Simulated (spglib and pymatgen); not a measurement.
Total pair distribution g(r) of the ideal crystal, all pairs weighted alike, broadened by a Gaussian of σ = 0.08 Å:

(r (Å), g(r)): (2.3, 0.00); (2.4, 0.07); (2.5, 0.48); (2.6, 1.37); (2.7, 3.64); (2.8, 4.70); (2.9, 2.73); (3.0, 1.42); (3.1, 0.70); (3.2, 0.90); (3.3, 1.71); (3.4, 1.32); (3.5, 0.51); (3.6, 0.34); (3.7, 0.30); (3.8, 0.14); (3.9, 0.23); (4.0, 0.26); (4.1, 0.29); (4.2, 0.46); (4.3, 0.68); (4.4, 1.89); (4.5, 2.87); (4.6, 1.61); (4.7, 0.64); (4.8, 0.99); (4.9, 1.20); (5.0, 0.46); (5.1, 0.18); (5.2, 0.73); (5.3, 1.53); (5.4, 1.39); (5.5, 1.11); (5.6, 1.09); (5.7, 1.13); (5.8, 0.58); (5.9, 0.88); (6.0, 1.49)

**Question.** Pick the candidate that matches the pair distribution.
A. Ga, R-3m, hexagonal axes (No. 166), a = b = 9.0433 Å, c = 16.9555 Å, α = β = 90.00°, γ = 120.00°
B. Ga, Cmcm (No. 63), a = 7.6339 Å, b = 4.6533 Å, c = 4.4882 Å, α = β = γ = 90.00°
C. Ga, Cmcm (No. 63), a = 10.5728 Å, b = 13.5186 Å, c = 5.1107 Å, α = β = γ = 90.00°

**Answer.** A, Ga, R-3m, hexagonal axes (No. 166), a = b = 9.0433 Å, c = 16.9555 Å, α = β = 90.00°, γ = 120.00°

Other candidates: Ga, DFT-relaxed, Materials Project mp-567540; Ga, DFT-relaxed, Materials Project mp-1067880.

Structure: Materials Project mp-569007, relaxed with DFT. Worked out with spglib and pymatgen to 0.01 Å.
